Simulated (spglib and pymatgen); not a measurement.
**Nb3Te in Pm-3n**

Space group Pm-3n (No. 223); a = 5.2910 Å, b = 5.2910 Å, c = 5.2910 Å, α = 90.00°, β = 90.00°, γ = 90.00°

| atom | site | symmetry | x | y | z |
|---|---|---|---|---|---|
| Nb | 6c | -4m.2 | 0.0000 | 0.5000 | 0.2500 |
| Te | 2a | m-3. | 0.0000 | 0.0000 | 0.0000 |

The cell is strained by +3 % along [100]; perpendicular directions and fractional coordinates are kept.

**Question.** Give the symmetry of the changed crystal and its independent sites.

**Answer.** Tetragonal, point group 4/mmm (order 16, from 48), Pearson symbol tP8. Geometry alone; nothing is said of energy. Sites in one of the equivalent settings:

Space group P4₂/mmc (No. 131); a = 5.291 Å, b = 5.291 Å, c = 5.450 Å, α = 90.00°, β = 90.00°, γ = 90.00°

| atom | site | symmetry | x | y | z |
|---|---|---|---|---|---|
| Nb | 4k | m2m. | 0.2500 | 0.5000 | 0.5000 |
| Nb | 2e | -4m2 | 0.0000 | 0.0000 | 0.2500 |
| Te | 2c | mmm. | 0.0000 | 0.5000 | 0.0000 |

Structure: Materials Project mp-570751, relaxed with DFT. By spglib and pymatgen, symprec 0.01 Å.
